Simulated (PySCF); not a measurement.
Gas-phase reaction: BH₃ + 4 O = HBO₂ + H₂O₂

Energies from PySCF, thermal terms from the rigid-rotor harmonic-oscillator model, ideal gas at 1 bar. 'Table' is the NASA 1993 thermochemical table (part measured, part estimated). S°(298 K) at PBE0/def2-TZVP differs from the NASA 1993 table for H₂O₂ (-8 J/mol/K); whether the harmonic model or the table's entry is off was not settled. † marks an energy on the PBE0/def2-TZVP geometry and frequencies. CCSD(T) freezes the core. Open shells (unrestricted): O (multiplicity 3, electronic degeneracy 9); the rest are closed-shell singlets. Spin-orbit splitting is ignored; it lowers the true energy and changes the entropy of O. No R ln 2 is added for the mirror-image form of H₂O₂. CCSD(T) isn't extrapolated to the basis-set limit; its ΔH°(298 K) is -1612.6 kJ in def2-SVP and -1692.0 kJ in def2-TZVPP. The harmonic model lacks anharmonicity and excited electronic states, which grow with temperature; levels with a mode under 35 cm⁻¹ are left out. Internal rotation in H₂O₂ is treated as a harmonic vibration of one conformer, which makes the entropy rough. The table's entry may be an old estimate for BH₃, HBO₂ (not checked at source).

ΔH° and ΔS° at 298 K: table -1800 kJ, -358 J/K; BLYP/def2-TZVP† -1813 kJ, -366 J/K; CCSD(T)/def2-SVP† -1613 kJ, -366 J/K; CCSD(T)/def2-TZVPP† -1692 kJ, -366 J/K; HF/def2-TZVP† -847 kJ, -366 J/K; M06-2X/def2-TZVP† -1769 kJ, -366 J/K.

Task: With the heat capacities included, give log10 K at 500, 1000, 1400, 1600, 2500 K for each.

Result: 
```csv
T (K),table,BLYP/def2-TZVP†,CCSD(T)/def2-SVP†,CCSD(T)/def2-TZVPP†,HF/def2-TZVP†,M06-2X/def2-TZVP†
500,169.2,170.1,149.2,157.5,69.3,165.6
1000,74.6,75.0,64.5,68.7,24.6,72.7
1400,47.5,47.7,40.2,43.2,11.7,46.1
1600,39.0,39.2,32.6,35.2,7.6,37.7
2500,17.6,17.6,13.4,15.1,-2.6,16.7
```
Ten kJ in ΔG° is worth 1.04 decades in K at 500 K and 0.21 at 2500 K. Holding ΔH° and ΔS° at their 298 K values would give 18.9 (table), 18.8 (BLYP/def2-TZVP†), 14.6 (CCSD(T)/def2-SVP†) at 2500 K.
